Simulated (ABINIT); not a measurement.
ABINIT run on La₂O₃ (P-3m1, 5 atoms in the cell): self-consistent single point.

Method: PBEsol, PAW (JTH v2.0 PBE PAW, files made for PBE) (plane waves; ABINIT 10.0.3).

```xyz
5
Lattice="3.9591 0.0000 0.0000 -1.9795 3.4287 0.0000 0.0000 0.0000 6.1560" Properties=species:S:1:pos:R:3 pbc="T T T"
La     1.9795     1.1429     4.6401
La     0.0000     2.2858     1.5158
O      1.9795     1.1429     2.1799
O      0.0000     2.2858     3.9761
O      0.0000     0.0000     0.0000
```

Reference input (self-consistent single point, DFT, PBE, plane waves, PAW (JTH v2.0 PBE PAW)): pseudos = [La.GGA_PBE-JTH.xml, O.GGA_PBE-JTH.xml]; ecut = 26 Ha; pawecutdg = 52 Ha; occopt = 1; ngkpt = 7 7 4; nshiftk = 1; shiftk = 0 0 0; potentials = JTH v2.0 PBE PAW; nband = 22; kptopt = 1; nstep = 80; tolvrs = 1e-10. This run's input differs from it in these lines:

```diff
@@ -20,2 +20,3 @@
 pawecutdg 52
+ixc -116133
 occopt 1
```

Output (repeated stretches shortened):

```
--- !BeginCycle
solver: {iscf: 17, nstep: 80, nline: 4, wfoptalg: 10, }
tolerances: {tolvrs: 1.00E-10, }
...

     iter   Etot(hartree)      deltaE(h)  residm     nres2
 ETOT  1  -111.67992445003    -1.117E+02 5.105E-01 1.448E+01
 ETOT  2  -112.83940116227    -1.159E+00 3.326E-02 3.779E+01
 ETOT  3  -112.78287403655     5.653E-02 1.323E-02 1.573E+01
 ETOT  4  -112.74008549713     4.279E-02 3.431E-03 2.651E+00
 ETOT  5  -112.73760621107     2.479E-03 4.555E-03 2.731E+00
   [... 11 lines left out ...]
 ETOT 17  -112.73315987689    -8.292E-11 1.715E-05 3.415E-08
 ETOT 18  -112.73315987685     4.152E-11 9.477E-06 2.502E-09
 ETOT 19  -112.73315987685     1.222E-12 1.071E-05 4.686E-10
 ETOT 20  -112.73315987685    -1.407E-12 5.423E-06 6.409E-12
 At SCF step   20       nres2   =  6.41E-12 < tolvrs=  1.00E-10 =>converged.

 Cartesian components of stress tensor (hartree/bohr^3)
  sigma(1 1)=  1.80527221E-04  sigma(3 2)=  0.00000000E+00
  sigma(2 2)=  1.80527221E-04  sigma(3 1)=  0.00000000E+00
  sigma(3 3)=  1.53557330E-04  sigma(2 1)= -3.23667980E-14

 ----iterations are completed or convergence reached----

 reduced coordinates (array xred) for    5 atoms
       0.666666666667      0.333333333333      0.753760000000
       0.333333333333      0.666666666667      0.246240000000
       0.666666666667      0.333333333333      0.354110000000
       0.333333333333      0.666666666667      0.645890000000
       0.000000000000     -0.000000000000      0.000000000000
 cartesian forces (eV/Angstrom) at end:
    1     -0.00000000000000    -0.00000000000000    -0.18654888652472
   [... lines left out ...]
 Fermi (or HOMO) energy (eV) =   2.56505   Average Vxc (eV)= -10.92649
   [... lines left out ...]
local_psp           : -6.39673820893786E+01
total_energy        : -1.12733160902066E+02
total_energy_eV     : -3.06762531505726E+03
...

-Cartesian components of stress tensor (GPa)         [Pressure= -5.0468E+00 GPa]
- sigma(1 1)=  5.31129333E+00  sigma(3 2)=  0.00000000E+00
- sigma(2 2)=  5.31129332E+00  sigma(3 1)=  0.00000000E+00
- sigma(3 3)=  4.51781185E+00  sigma(2 1)= -9.52263914E-10

 Calculation completed.
```

The run converged in 20 iterations. 

The starting cell comes from a database of computed structures (which also holds hypothetical and non-ambient phases and stackings), without a prior relaxation at this level. Its lattice was rescaled by a random factor within 2.5 % of one. The potentials were made for another functional than the one used. With a pressure of about -5 GPa the cell is away from its equilibrium volume at this level.

These are the values that this program gave, and no reference: the one-centre exchange-correlation terms come from a truncated expansion.

Cost on one core of a shared machine: roughly 2 min.
